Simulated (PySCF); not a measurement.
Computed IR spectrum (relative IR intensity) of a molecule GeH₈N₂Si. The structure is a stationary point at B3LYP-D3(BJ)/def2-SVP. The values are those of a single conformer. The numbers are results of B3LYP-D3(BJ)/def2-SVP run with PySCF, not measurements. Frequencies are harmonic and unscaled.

| ν (cm⁻¹) | relative intensity |
|---|---|
| 197 | 2.2 |
| 293 | 22 |
| 358 | 58 |
| 424 | 33 |
| 539 | 2.3 |
| 592 | 3.9 |
| 636 | 22 |
| 674 | 19 |
| 769 | 38 |
| 830 | 42 |
| 845 | 100 |
| 868 | 45 |
| 876 | 49 |
| 897 | 30 |
| 939 | 8.6 |
| 968 | 93 |
| 987 | 42 |
| 1189 | 71 |
| 1536 | 21 |
| 2097 | 67 |
| 2118 | 57 |
| 2150 | 21 |
| 2181 | 95 |
| 2197 | 57 |
| 3569 | 18 |
| 3667 | 8.9 |

Task: Identify the compound among the candidates.
A) [NH2][GeH]([NH2])[SiH3]
B) N[SiH2][NH][GeH3]
C) N[SiH](N)[GeH3]
D) N[SiH2][GeH2][NH2]

Result: B, N[SiH2][NH][GeH3]
